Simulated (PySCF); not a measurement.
Gas-phase reaction: 3 AlCl₂OH = Al(OH)₃ + 2 AlCl₃

Method: PySCF energies plus ideal-gas RRHO corrections (1 bar). † marks an energy on the PBE0/def2-TZVP geometry and frequencies; other levels use their own. MP2 and CCSD(T) freeze the core. 6-31G* has spherical d functions here. All species are closed-shell singlets. B3LYP is the form with VWN-RPA correlation. AlCl₂OH, Al(OH)₃: computed as isolated molecules; such fragments, hydroxides, amides, oligomers or adducts are transient or little studied in the gas. MP2 isn't extrapolated to the basis-set limit; its ΔH°(298 K) is 8.4 kJ in def2-SVP and 9.1 kJ in def2-TZVPP. CCSD(T) isn't extrapolated to the basis-set limit; its ΔH°(298 K) is 7.3 kJ in def2-SVP and 10.0 kJ in def2-TZVPP. The harmonic model lacks anharmonicity and excited electronic states, which grow with temperature; levels with a mode under 35 cm⁻¹ are left out.

ΔH° and ΔS° at 298 K: B3LYP/6-31G* 17 kJ, -39 J/K; B3LYP/def2-TZVP† 10 kJ, -38 J/K; CCSD(T)/def2-TZVPP† 10 kJ, -38 J/K; M06-2X/def2-TZVP† 10 kJ, -38 J/K; MP2/def2-SVP† 8 kJ, -38 J/K.

Question: With the heat capacities included, give log10 K (1 bar) at 500, 1200, 1800, 2000, 2500 K from B3LYP/6-31G*, B3LYP/def2-TZVP†, CCSD(T)/def2-TZVPP†, M06-2X/def2-TZVP†, MP2/def2-SVP†.

Answer: 
| T (K) | B3LYP/6-31G* | B3LYP/def2-TZVP† | CCSD(T)/def2-TZVPP† | M06-2X/def2-TZVP† | MP2/def2-SVP† |
|---|---|---|---|---|---|
| 500 | -3.8 | -3.1 | -3.1 | -3.0 | -2.9 |
| 1200 | -2.7 | -2.4 | -2.4 | -2.4 | -2.4 |
| 1800 | -2.5 | -2.3 | -2.3 | -2.3 | -2.3 |
| 2000 | -2.5 | -2.3 | -2.3 | -2.3 | -2.2 |
| 2500 | -2.4 | -2.2 | -2.2 | -2.2 | -2.2 |
